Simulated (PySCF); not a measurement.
Gas-phase reaction: 2 Sn(OH)₂ + O₂ = 2 SnO + 4 OH

Energies from PySCF (xtb for GFN2), thermal terms from the rigid-rotor harmonic-oscillator model, ideal gas at 1 bar. † marks an energy on the PBE0/def2-TZVP geometry and frequencies; other levels use their own. MP2 and CCSD(T) freeze the core. Open shells (unrestricted): O₂ (multiplicity 3), OH (multiplicity 2); the rest are closed-shell singlets. GFN2 has no spin-polarisation term. Spin-orbit splitting is ignored; it lowers the true energy and changes the entropy of OH. Sn: scalar-relativistic def2 core potential, no spin-orbit coupling. Sn(OH)₂: computed as isolated molecules; such fragments, hydroxides, amides, oligomers or adducts are transient or little studied in the gas. MP2 isn't extrapolated to the basis-set limit. CCSD(T) isn't extrapolated to the basis-set limit. Warning, large T1 diagnostic: SnO (CCSD(T)/def2-SVP†).

```tsv
level	ΔH°(298 K), kJ
BLYP/def2-TZVP†	___
CCSD(T)/def2-SVP†	___
GFN2-xTB	1219
MP2/def2-SVP†	937
PBE/def2-TZVP†	1021
PBE0/def2-SVP†	___
PBE0/def2-TZVP	996
```

Question: Fill in the missing entries.

Answer: 
- BLYP/def2-TZVP†, ΔH°(298 K), kJ: 948
- CCSD(T)/def2-SVP†, ΔH°(298 K), kJ: 890
- PBE0/def2-SVP†, ΔH°(298 K), kJ: 1021
